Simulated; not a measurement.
# How far to go with the k-point mesh: HgF (I4mm, 4 atoms in the cell)

```xyz
4
Lattice="-1.8350 1.8350 5.5393 1.8350 -1.8350 5.5393 1.8350 1.8350 -5.5393" Properties=species:S:1:pos:R:3 pbc="T T T"
Hg     0.0000     0.0000     9.8493
Hg     0.0000     0.0000     1.2794
F      0.0000     0.0000     7.6238
F      0.0000     0.0000     3.4549
```

Method of the run: LDA (PW92), default PAW files made with PBE (plane waves).

Base settings: basis.ecutwfc = 420 eV; kpoints.mp_grid.grid = 9 9 9; hamiltonian.xc = lda; hamiltonian.pseudopotentials = {kind: paw} (the program's default PAW files); scf.occupations.method = fixed.

The second cell is the first with its lattice scaled by 0.98.

Only quantities that move along the ladder and can be compared are tabulated.

The count of work is k-points × plane waves × bands × iterations; it is no time. Core times come from one kind of shared machine, to one figure; runs under 30 s give none.

The starting cell comes from a database of computed structures (which also holds hypothetical and non-ambient phases and stackings), without a prior relaxation at this level. Its lattice was rescaled by up to half a per cent. One atom was moved a little off its site on purpose. Spin-orbit coupling is off. In the base run, with a pressure of about -6 GPa the cell is away from its equilibrium volume at this level. In the base run, forces exceed 1 eV/Å. The program's pressure includes its estimate of the finite-basis (Pulay) stress.

| kpoints.mp_grid.grid | free energy less the last step's (meV/atom) | energy of the compressed cell less the first (meV/atom) | pressure (GPa) | largest difference of a force vector from the last step's (eV/Å) | gap on the mesh (eV) | count of work / last | core time / last (rough) |
|---|---|---|---|---|---|---|---|
| 2 2 2 | 74.82 | -13.63 | -4.14 | 0.047 | 1.451 | 0.0027 | – |
| 3 3 3 | -8.41 | -26.33 | -5.77 | 0.014 | 2.222 | 0.0041 | – |
| 4 4 4 | 1.49 | -24.25 | -5.49 | 0.005 | 1.482 | 0.0088 | – |
| 5 5 5 | -0.31 | -24.93 | -5.56 | 0.001 | 1.715 | 0.012 | – |
| 6 6 6 | 0.06 | -24.77 | -5.54 | 0.000 | 1.485 | 0.020 | – |
| 7 7 7 | 0.01 | -24.86 | -5.55 | 0.000 | 1.594 | 0.027 | – |
| 8 8 8 | 0.01 | -24.83 | -5.55 | 0.000 | 1.471 | 0.040 | – |
| 9 9 9 | 0.00 | -24.83 | -5.55 | 0.000 | 1.550 | 0.051 | – |
| 10 10 10 | 0.00 | -24.83 | -5.55 | 0.000 | 1.451 | 0.069 | – |
| 11 11 11 | -0.02 | -24.82 | -5.55 | 0.000 | 1.523 | 0.086 | – |
| 12 12 12 | -0.01 | -24.83 | -5.55 | 0.000 | 1.451 | 0.11 | 0.1 |
| 13 13 13 | -0.01 | -24.83 | -5.55 | 0.000 | 1.503 | 0.13 | 0.1 |
| 15 15 15 | 0.00 | -24.84 | -5.55 | 0.000 | 1.483 | 0.20 | 0.2 |
| 16 16 16 | -0.01 | -24.83 | -5.55 | 0.000 | 1.458 | 0.24 | 0.2 |
| 18 18 18 | 0.00 | -24.84 | -5.55 | 0.000 | 1.456 | 0.33 | 0.3 |
| 20 20 20 | 0.00 | -24.84 | -5.55 | 0.000 | 1.451 | 0.44 | 0.4 |
| 22 22 22 | 0.00 | -24.84 | -5.55 | 0.000 | 1.450 | 0.57 | 0.6 |
| 25 25 25 | 0.00 | -24.84 | -5.55 | 0.000 | 1.463 | 0.80 | 0.8 |
| 27 27 27 | 0.00 | -24.84 | -5.55 | 0.000 | 1.460 | 1.0 | 1 |

Coarsest kpoints.mp_grid.grid that holds the pressure within 1 GPa of the last step, with all finer ones: 3 3 3, at 0.0041 of the last step's count of work; the step before is off by 1.4 GPa.

Coarsest kpoints.mp_grid.grid that holds the forces within 0.01 eV/Å of the last step, with all finer ones: 4 4 4, at 0.0088 of the last step's count of work; the step before is off by 0.014 eV/Å.

Coarsest kpoints.mp_grid.grid that holds the energy of the compressed cell less the first within 2 meV/atom of the last step, with all finer ones: 3 3 3, at 0.0041 of the last step's count of work; the step before is off by 11 meV/atom.

The energy difference between the two cells stays within 1 meV/atom of the last step's from 4 4 4 on, the total only from 5 5 5 on: much of the error is common to both cells and cancels.

The gap on the mesh jumps up and down from mesh to mesh; it is no smooth measure of convergence.

Keys are those of the program.
